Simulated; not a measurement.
# The gap of BaTlBr2Cl (perovskite-derived) (P4/mmm): a ladder of methods and an error budget, part 2 of 2

The study climbs from cheap functionals to G0W0 on BaTlBr2Cl (perovskite-derived) (P4/mmm) and then asks what each convergence step is worth.

Density functionals, hybrids, G0W0, plane waves, PAW. Known limits of the many-body steps: not at the basis limit; no spin-orbit coupling; coarse k mesh.

So far. Step 4 (PBEsol+SOC): The gap stands −0.56 eV against PBEsol, and the valence top moves to Γ. Step 5 (r2SCAN): The gap stands +0.52 eV against PBEsol.

### 6. HSE06

HSE06 mixes in a quarter of exact exchange at short range. Exchange couples all pairs of k points, which makes a full band path dear, so levels are read on the mesh and at chosen points.

This step: DFT, HSE06, plane waves, PAW.

The input, input.yaml:

```yaml
crystal:
  lattice:
    - [6.0900558048, 0.0, 0.0]
    - [0.0, 6.0900558048, 0.0]
    - [0.0, 0.0, 5.7388201845]
  atoms:
    - { symbol: Tl, position: [0.0, 0.0, 0.0] }
    - { symbol: Ba, position: [0.5, 0.5, 0.5] }
    - { symbol: Cl, position: [0.5, 0.5, 0.0] }
    - { symbol: Br, position: [0.5, 0.0, 0.5] }
    - { symbol: Br, position: [0.0, 0.5, 0.5] }
kpoints:
  mp_grid: { grid: [2, 2, 4] }
  band_path:
    path:
      - [0.0, 0.0, 0.0]
      - [0.0, 0.5, 0.0]
      - [0.5, 0.5, 0.0]
      - [0.0, 0.0, 0.5]
      - [0.0, 0.5, 0.5]
      - [0.5, 0.5, 0.5]
    npoints: 1
hamiltonian:
  xc: hse06
scf:
  occupations: { method: fixed }
  n_extra_bands: 5
output:
  eigenvalues: true
  write_density: true
  write_potential: true
  elf: true
  volumetric_format: npy
```

Command:

```bash
$ dft run input.yaml --threads 4 --pin off --max-ram 17510MiB --backend cpu --events-out ev --progress --plain --runs-dir out
```

Numbers of over 12 decimals in the logs are rounded to 6 here.

What it wrote:

```text
[...]
davidson cushion auto → on  (no smearing: the cushion is to keep the highest requested band from converging to the state above it; pin scf.eigensolver.cushion to override)
Crystal: 5 atoms, lattice volume = 212.846 Å³
Basis set: ecut = 420 eV, 4151 PW (Γ)
Bands: 27, of which v1, the nominal top of the filled ones, is band 22 counted from 1 (21 counted from 0)
Symmetry: 16 space group operations
[...]
k-points: 9 of 16
[...]
E sigma→0 (E₀):  -24060.502968 eV
Fermi energy:    0.741580 eV
[...]
--- Band table (eV; the first three rows and the last of 9) ---
  k-point 0: bands = [... 18 lower, 0.3426, 0.4056, 0.6510, 0.6510, 6.2920, 6.2920, 6.4315, 7.1282, ... 1 higher]
  k-point 1: bands = [... 18 lower, 0.2011, 0.2825, 0.6429, 0.6429, 5.4476, 6.0028, 6.0028, 7.1988, ... 1 higher]
  k-point 2: bands = [... 18 lower, 0.2244, 0.3230, 0.6386, 0.6386, 4.8366, 5.7854, 5.7854, 7.2763, ... 1 higher]
  k-point 8: bands = [... 18 lower, -0.6970, 0.5494, 0.5494, 0.7416, 6.1627, 6.1627, 6.1918, 8.9960, ... 1 higher]
[key lines of the parts left out:]
Free energy (F): -24060.502968 eV
```

Run time: 38 s. Hardware: 4 threads of Arm Neoverse V1, shared host; peak memory 2.6 GiB.

This step gave:

```
gap                  : 4.095 eV
valence top at       : A
conduction bottom at : Z
least direct gap     : 4.198 eV
```

The gap stands +1.10 eV against PBEsol.

### 7. G0W0, 2×2×2 mesh, 160 empty bands, screening to 48 eV

G0W0 replaces the xc potential by the self-energy, built once from these orbitals. Only a window of levels is corrected, while the sums run over the empty bands that the input names.

This step: G0W0 on PBEsol, plane waves, PAW.

The input, input.yaml:

```yaml
crystal:
  lattice:
    - [6.0900558048, 0.0, 0.0]
    - [0.0, 6.0900558048, 0.0]
    - [0.0, 0.0, 5.7388201845]
  atoms:
    - { symbol: Tl, position: [0.0, 0.0, 0.0] }
    - { symbol: Ba, position: [0.5, 0.5, 0.5] }
    - { symbol: Cl, position: [0.5, 0.5, 0.0] }
    - { symbol: Br, position: [0.5, 0.0, 0.5] }
    - { symbol: Br, position: [0.0, 0.5, 0.5] }
kpoints:
  mp_grid: { grid: [2, 2, 2] }
hamiltonian:
  xc: pbesol
scf:
  occupations: { method: fixed }
gw:
  n_empty_bands: 160
  ecut_chi: 48
  qp_bands: [v2, c2]
  qp_kpoints: band_edges
  screening: { model: contour_deformation }
```

What it wrote:

```text
[...]
Crystal: 5 atoms, lattice volume = 212.846 Å³
Basis set: ecut = 420 eV, 4151 PW (Γ)
Bands: 27, of which v1, the nominal top of the filled ones, is band 22 counted from 1 (21 counted from 0)
Symmetry: 16 space group operations
[...]
k-points: 6 of 8
[...]
1    24      5.3351    -5.4410    -2.9801    -9.4485  0.8036     6.3875     6.3626  root
[...]
5    21      1.3194   -19.8550     3.0231   -15.8439  0.7596     0.3073     0.3314  root
     5    22      1.4406   -19.3070     2.7992   -15.5897  0.7628     0.5019     0.5224  root
     5    23      5.6970    -6.3183    -3.0222   -10.4313  0.7935     6.8211     6.7877  root
     5    24      5.6970    -6.3183    -3.0222   -10.4313  0.7935     6.8211     6.7877  root
[key lines of the parts left out:]
SCF converged after 6 iterations
Free energy (F): -23699.373994 eV
Fermi energy:    1.440577 eV
```

Wall time 9.8 s (4 threads); peak memory 0.85 GiB; 36 s of CPU time.

This step gave:

- bands summed: 182
- RPA ε∞ on this mesh (eigenvalues): 3.278, 3.311, 3.311
- plane waves in the screening matrix: 163
- G0W0 gap on the mesh: 4.714 eV
- k of the valence top: -0.5, -0.5, -0.5
- k of the conduction bottom: 0, 0, -0.5
- starting gap on the mesh: 2.974 eV
- least direct G0W0 gap on the computed points: 4.758 eV

The gap on the mesh goes from 2.97 eV to 4.71 eV, a correction of +1.74 eV. Between the two edge states, bare exchange in place of the xc potential would open the gap by 7.41 eV, and correlation takes back 5.67 eV.

### 8. G0W0, 2×2×2 mesh, 635 empty bands, screening to 120 eV

Another rung: the empty bands reach about as high as the screening cutoff, so the two stay in balance.

Changes to input.yaml since step 7:

```diff
@@ -18,4 +18,4 @@
 gw:
-  n_empty_bands: 160
-  ecut_chi: 48
+  n_empty_bands: 635
+  ecut_chi: 120.0
   qp_bands: [v2, c2]
```

What it wrote:

```text
[...]
Crystal: 5 atoms, lattice volume = 212.846 Å³
Basis set: ecut = 420 eV, 4151 PW (Γ)
Bands: 27, of which v1, the nominal top of the filled ones, is band 22 counted from 1 (21 counted from 0)
Symmetry: 16 space group operations
[...]
k-points: 6 of 8
[...]
SCF iter   1: F=—  HF=-23699.381995 eV  |F-HF|=—  |Δ(HF+E_count)|=         —  Δρ=2.11e-3  dr2=1.75e-2  ethr=1.77e-3  ⟨swp⟩=4.8  Hψ=747  notcnv=0  defer=12
[...]
SCF iter   6: F=-23699.373994 eV  HF=-23699.373994 eV  |F-HF|=5.72e-8  |Δ(HF+E_count)|=   9.48e-7  Δρ=4.69e-6  dr2=7.42e-8  ethr=2.27e-10  ⟨swp⟩=12.3  Hψ=869  notcnv=0
SCF 1 converged in 6 iterations: F = -23699.373994 eV  dr2 = 7.42e-8
[...]
G₀W₀ screening: q 1/6
[... further progress lines ...]
SCF converged after 6 iterations
Free energy (F): -23699.373994 eV
[...]
Internal energy: -23699.373994 eV  (E = F + TS)
E sigma→0 (E₀):  -23699.373994 eV
Fermi energy:    1.440577 eV
[...]
--- Band table (eV; the first three rows and the last of 6) ---
  k-point 0: bands = [... 18 lower, 1.0722, 1.2404, 1.3840, 1.3840, 5.8063, 5.8063, 5.9266, 6.5425, ... 1 higher]
  k-point 1: bands = [... 18 lower, 0.9547, 1.0067, 1.3687, 1.3687, 4.4149, 5.3351, 5.3351, 6.6741, ... 1 higher]
  k-point 2: bands = [... 18 lower, 0.9278, 0.9829, 1.2310, 1.3311, 4.6045, 5.5704, 5.5714, 6.8293, ... 1 higher]
  k-point 5: bands = [... 18 lower, 0.0846, 1.3194, 1.3194, 1.4406, 5.6970, 5.6970, 5.7186, 8.4246, ... 1 higher]
[...]
0    21      1.3840   -20.3432     2.4188   -16.5849  0.7626    -0.0012     0.0445  root
     0    22      1.3840   -20.3432     2.4188   -16.5849  0.7626    -0.0012     0.0445  root
     0    23      5.8063    -6.0653    -3.3843   -10.2886  0.7889     6.6651     6.6454  root
     0    24      5.8063    -6.0653    -3.3843   -10.2886  0.7889     6.6651     6.6454  root
     1    21      1.3687   -20.2626     2.4083   -16.5135  0.7626    -0.0182     0.0279  root
     1    22      1.3687   -20.2626     2.4083   -16.5135  0.7626    -0.0182     0.0279  root
     1    23      4.4149    -4.6299    -3.0586    -8.3192  0.8167     5.0527     5.0457  root
     1    24      5.3351    -5.4410    -3.2274    -9.4485  0.8018     6.1289     6.1152  root
     2    21      1.2310   -21.4052     2.8038   -17.2315  0.7563    -0.1868    -0.1389  root
     2    22      1.3311   -20.4307     2.4489   -16.6346  0.7627    -0.0627    -0.0161  root
     2    23      4.6045    -4.6454    -3.0844    -8.3778  0.8162     5.2601     5.2525  root
     2    24      5.5704    -5.6830    -3.3204    -9.8039  0.7956     6.3867     6.3708  root
     3    21      1.2881   -20.3539     2.4202   -16.5827  0.7641    -0.1101    -0.0629  root
     3    22      1.3484   -19.8185     2.6092   -15.8465  0.7514    -0.0647    -0.0143  root
     3    23      5.1569    -4.7439    -3.2220    -8.7295  0.8075     5.9331     5.9206  root
     3    24      5.1714    -6.1582    -3.1346    -9.9952  0.8009     5.8842     5.8738  root
     4    21      1.1795   -21.8131     2.8643   -17.5687  0.7577    -0.2483    -0.2006  root
     4    22      1.4364   -19.3160     2.4019   -15.5849  0.7545     0.0594     0.1072  root
     4    23      5.0082    -5.5698    -3.1065    -9.3850  0.8064     5.7270     5.7169  root
     4    24      5.0082    -5.5698    -3.1065    -9.3850  0.8064     5.7270     5.7169  root
     5    21      1.3194   -19.8550     2.6478   -15.8439  0.7506    -0.0944    -0.0439  root
     5    22      1.4406   -19.3070     2.3918   -15.5897  0.7545     0.0677     0.1151  root
     5    23      5.6970    -6.3183    -3.3078   -10.4313  0.7910     6.5190     6.5021  root
     5    24      5.6970    -6.3183    -3.3078   -10.4313  0.7910     6.5190     6.5021  root
```

It took 98 s on 4 threads; peak memory 3.3 GiB.

This step gave:

| Property | Result |
| --- | --- |
| bands summed | 657 |
| RPA ε∞ on this mesh (eigenvalues) | 3.265, 3.297, 3.297 |
| plane waves in the screening matrix | 643 |
| q-points in the mesh | 8 |
| G0W0 gap on the mesh | 4.931 eV |
| k of the valence top | -0.5, -0.5, -0.5 |
| k of the conduction bottom | 0, 0, -0.5 |
| starting gap on the mesh | 2.974 eV |
| Z at the valence top | 0.7545 |
| Z at the conduction bottom | 0.8167 |
| least direct G0W0 gap on the computed points | 5.018 eV |

Against the run with 2×2×2 mesh, 160 empty bands, screening to 48 eV, the gap moves by +0.22 eV.

Limits: finite bands, cutoff and mesh; no spin-orbit coupling; coarse k mesh. v1 is the top filled band, c1 the lowest empty one. Levels before and after the correction, in eV, zero at the valence-band top of each column:

|  | conduction bottom | valence top |
| --- | --- | --- |
| Kohn-Sham | 2.97 | 0.00 |
| G0W0 | 4.93 | 0.00 |

|  | level | occupation | energy (eV) |
| --- | --- | --- | --- |
| Kohn-Sham | (0 0 -0.5) v2-v1 | 2 | -0.072 |
| Kohn-Sham | (0 0 -0.5) c1 | 0 | 2.974 |
| Kohn-Sham | (0 0 -0.5) c2 | 0 | 3.895 |
| Kohn-Sham | (-0.5 -0.5 -0.5) v2 | 2 | -0.121 |
| Kohn-Sham | (-0.5 -0.5 -0.5) v1 | 2 | 0.000 |
| Kohn-Sham | (-0.5 -0.5 -0.5) c1-c2 | 0 | 4.256 |
| G0W0 | (0 0 -0.5) v2-v1 | 2 | -0.087 |
| G0W0 | (0 0 -0.5) c1 | 0 | 4.931 |
| G0W0 | (0 0 -0.5) c2 | 0 | 6.000 |
| G0W0 | (-0.5 -0.5 -0.5) v2 | 2 | -0.159 |
| G0W0 | (-0.5 -0.5 -0.5) v1 | 2 | 0.000 |
| G0W0 | (-0.5 -0.5 -0.5) c1-c2 | 0 | 6.387 |

The parts of the quasiparticle energy at the two band edges (eV; QP = start + Σx + Σc − Vxc):

| run | edge | start | Σx | Σc | Vxc | Z | QP |
| --- | --- | --- | --- | --- | --- | --- | --- |
| 182 bands | valence top | 1.44 | -19.31 | 2.80 | -15.59 | 0.76 | 0.52 |
| 182 bands | conduction bottom | 4.41 | -4.63 | -2.87 | -8.32 | 0.82 | 5.24 |
| 657 bands | valence top | 1.44 | -19.31 | 2.39 | -15.59 | 0.75 | 0.12 |
| 657 bands | conduction bottom | 4.41 | -4.63 | -3.06 | -8.32 | 0.82 | 5.05 |

### 9. The ladder

Times are wall times on 4 threads of Arm Neoverse V1, shared host, good to a factor of about two. G0W0 rows are gaps on the mesh, lowered by the amount that the mesh misses the start's edges, a rough step that assumes the same correction there.

| level | gap (eV) | least direct gap (eV) | time |
| --- | --- | --- | --- |
| PBEsol | 2.99 | 3.06 | 5 s |
| PBEsol+SOC | 2.43 | 2.44 | 21 s |
| r2SCAN | 3.51 | 3.56 | 5.8 s |
| HSE06 | 4.09 | 4.20 | 38 s |
| G0W0@PBEsol (160 empty bands) | 4.71 | - | 9.8 s |
| G0W0@PBEsol (635 empty bands) | 4.93 | - | 98 s |

### 10. Adding up the best estimate

| term | eV | running total (eV) |
| --- | --- | --- |
| G0W0 on the mesh, top rung | 4.931 | 4.931 |
| to the limit, by a line in one over the bands through the two top rungs | +0.083 | 5.014 |
| spin-orbit change, from PBEsol | −0.556 | 4.457 |

### 11. Summary of results

| Property | Result |
| --- | --- |
| PBEsol gap | 2.99 eV, indirect |
| HSE06 | 4.09 eV |
| G0W0, top rung on the mesh | 4.93 eV |
| best estimate, G0W0@PBEsol with spin-orbit change | 4.46 eV |
| GW settings of the top rung | 2×2×2 mesh, 635 empty bands, screening to 120 eV |
| known limits | one-shot GW, static lattice; one k mesh, untested; coarse k mesh |

The best estimate for G0W0@PBEsol is 4.46 eV, indirect (only 5 meV under the direct gap) by PBEsol+SOC, against 2.43 eV at the start (both with spin-orbit coupling). The limit rests on the two highest rungs, unchecked by another pair. Among the functionals HSE06 comes nearest: −0.92 eV from the estimate without its spin-orbit term (5.01 eV). A spin-orbit term this large, taken from DFT and added afterwards, is rough: it also changes the screening and the orbitals that GW builds on. The coupling also moves a band edge to another k point, so its change of the gap does not carry over to G0W0 exactly. All runs took 3.2 min, 56 % of it in G0W0. The 2×2×2 mesh is coarse for this cell (its supercell is 11 Å along the shortest edge). The RPA ε∞ on it, from the PBEsol start, is 3.26 and 3.30; such meshes misread the long-range screening, most where the gap is narrow.

[Paths, hosts, dates, memory and timing lines, banners, echoed tables and standing remarks are left out of the program output.]

[Logs are printed without paths, hosts, clocks, repeated set-up lines and the standing remarks that a program may print on its own settings, such as how far it seeks lower states.]

[Runs of the session that timed out or met a known fault of the program may be left out.]

[Cells called generated may have been cut or substituted from an entry of the Crystallography Open Database or the Materials Project.]

[Hosts, paths, dates, database ids (printed as entryN), source tags and the programs' standing remarks are cut or masked in the printed files.]
